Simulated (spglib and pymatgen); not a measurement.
Space group R-3m, hexagonal axes (No. 166); a = b = 4.130 Å, c = 23.201 Å, α = β = 90.00°, γ = 120.00°

```json
[
 {"atom": "Er", "site": "3a", "symmetry": "-3m", "x": "0.0000", "y": "0.0000", "z": "0.0000"},
 {"atom": "Tl", "site": "3b", "symmetry": "-3m", "x": "0.0000", "y": "0.0000", "z": "0.5000"},
 {"atom": "Se", "site": "6c", "symmetry": "3m", "x": "0.0000", "y": "0.0000", "z": "0.2661"}
]
```

**Question.** List all atoms of the conventional cell.

**Answer.** 12 atoms, in fractional coordinates:

```
atom       x       y       z
----  ------  ------  ------
Er    0.0000  0.0000  0.0000
Er    0.3333  0.6667  0.6667
Er    0.6667  0.3333  0.3333
Tl    0.0000  0.0000  0.5000
Tl    0.3333  0.6667  0.1667
Tl    0.6667  0.3333  0.8333
Se    0.0000  0.0000  0.2661
Se    0.0000  0.0000  0.7339
Se    0.3333  0.6667  0.4006
Se    0.3333  0.6667  0.9328
Se    0.6667  0.3333  0.0672
Se    0.6667  0.3333  0.5994
```

The structure is the DFT-relaxed one (GGA, GGA+U or r2SCAN) of Materials Project entry mp-570117. Analysis: spglib and pymatgen, 0.01 Å.
